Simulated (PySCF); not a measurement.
Cartesian coordinates (Å):
```xyz
21

Zr    -0.3995    -0.3748    -0.4856
N      0.9509    -1.8708    -0.4057
C      1.0038    -2.7075    -1.5942
C      1.8569    -2.2666     0.6554
H      2.0145    -2.6921    -2.0670
H      0.7463    -3.7688    -1.3683
H      0.2749    -2.3541    -2.3585
H      1.6473    -3.3048     1.0058
H      2.9195    -2.2382     0.3167
H      1.7572    -1.5867     1.5252
N      0.3451     0.9104    -1.8532
C     -0.4937     2.0865    -2.0235
C      1.5153     0.8865    -2.7034
H      0.0546     3.0274    -1.7830
H     -0.8911     2.1683    -3.0626
H     -1.3763     2.0467    -1.3438
H      1.2399     0.9239    -3.7847
H      2.1833     1.7584    -2.5052
H      2.1043    -0.0358    -2.5308
Br    -2.6260    -1.2094    -1.4199
Br    -0.5766     0.8303     1.7480
```
Charge 0, spin multiplicity 1.

Problem. Give the total energy, dipole moment and HOMO at the level PBE-D3(BJ)/def2-TZVP // PBE-D3(BJ)/def2-SVP (PySCF 2.14.0).

Solution. 
```json
{
 "total_energy": "-148676.21 eV",
 "dipole_moment": "4.10 D",
 "HOMO": "-5.63 eV"
}
```
